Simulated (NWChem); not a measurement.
System meant: CH5FO2Si; SMILES O[Si@@H](CO)F

Input file for NWChem:

```
start job
memory heap 200 mb stack 900 mb global 1100 mb
geometry units angstroms noautoz
  O      0.145738    -2.206187     0.022379
  C     -0.745988    -1.147529    -0.263889
  Si    -0.013060     0.471088     0.324049
  O     -0.812758     1.722674    -0.393903
  F      1.535270     0.413972    -0.196707
  H      0.995156    -1.987547    -0.378291
  H     -1.006719    -1.079127    -1.340501
  H     -1.692410    -1.358893     0.260390
  H      0.070955     0.637694     1.799527
  H     -0.635914     2.618438    -0.093235
end
basis spherical
  * library def2-svp
end
dft
  odft
  mult 2
  xc xpbe96 cpbe96
  iterations 150
  mulliken
end
task dft energy
```

End of the output:

```
                                 NWChem DFT Module
                                 -----------------

 Summary of "ao basis" -> "ao basis" (spherical)
 ------------------------------------------------------------------------------
       Tag                 Description            Shells   Functions and Types
 ---------------- ------------------------------  ------  ---------------------
 O                          def2-svp                 6       14   3s2p1d
 C                          def2-svp                 6       14   3s2p1d
 Si                         def2-svp                 8       18   4s3p1d
 F                          def2-svp                 6       14   3s2p1d
 H                          def2-svp                 3        5   2s1p

 Summary of "ao basis" -> "ao basis" (spherical)
 ------------------------------------------------------------------------------
       Tag                 Description            Shells   Functions and Types
 ---------------- ------------------------------  ------  ---------------------
 O                          def2-svp                 6       14   3s2p1d
 C                          def2-svp                 6       14   3s2p1d
 Si                         def2-svp                 8       18   4s3p1d
 F                          def2-svp                 6       14   3s2p1d
 H                          def2-svp                 3        5   2s1p

  number of electrons :                   50
  multiplicity        :                    2
 ------------------------------------------------------------------------
  no. of electrons and multiplicity not compatible                  50
 ------------------------------------------------------------------------
 ------------------------------------------------------------------------
  current input line :
    25: task dft energy
 ------------------------------------------------------------------------
 ------------------------------------------------------------------------
 There is an error in the input file
 ------------------------------------------------------------------------
 For more information see the NWChem manual at https://nwchemgit.github.io

0: no. of electrons and multiplicity not compatible:Received an Error in Communication
```

Can this run be used? If not, why, and what is the fix?

The program refused the input. Cause: the multiplicity doesn't fit the number of electrons (an even count wants an odd multiplicity, and the reverse). This input runs:
```
start job
memory heap 200 mb stack 900 mb global 1100 mb
geometry units angstroms noautoz
  O      0.145738    -2.206187     0.022379
  C     -0.745988    -1.147529    -0.263889
  Si    -0.013060     0.471088     0.324049
  O     -0.812758     1.722674    -0.393903
  F      1.535270     0.413972    -0.196707
  H      0.995156    -1.987547    -0.378291
  H     -1.006719    -1.079127    -1.340501
  H     -1.692410    -1.358893     0.260390
  H      0.070955     0.637694     1.799527
  H     -0.635914     2.618438    -0.093235
end
basis spherical
  * library def2-svp
end
dft
  xc xpbe96 cpbe96
  iterations 150
  mulliken
end
task dft energy
```
It converges to -580.21166 Ha (PBE/def2-SVP).
